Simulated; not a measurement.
ReO2F, SMILES [O]=[Re](=[O])[F] (connectivity only; charge and spin as stated), neutral, multiplicity 3.

Coordinates come from a B3LYP-D3(BJ)/def2-TZVP optimisation. The spin state was assumed, not searched. The def2 effective core potentials stand for the cores of Re; spin–orbit coupling is left out.

Two levels are set side by side: PBE/def2-SVPD and ωB97X-V/def2-SVPD. Energy differences of separate SCF runs at the same geometry; the states with an electron removed or added have multiplicity 2 and 2. Differences are taken from unrounded values.

```
quantity                         ωB97X-V
-------------------------------  -------
vertical ionisation energy (eV)    10.25
vertical electron affinity (eV)     2.96
```

Problem. What does PBE give, and how far is it from ωB97X-V? (An estimate is asked for; the answer gives what the named calculation found.)

Solution. 
```csv
quantity,PBE,PBE minus ωB97X-V
vertical ionisation energy (eV),9.75,-0.51
vertical electron affinity (eV),2.68,-0.28
```
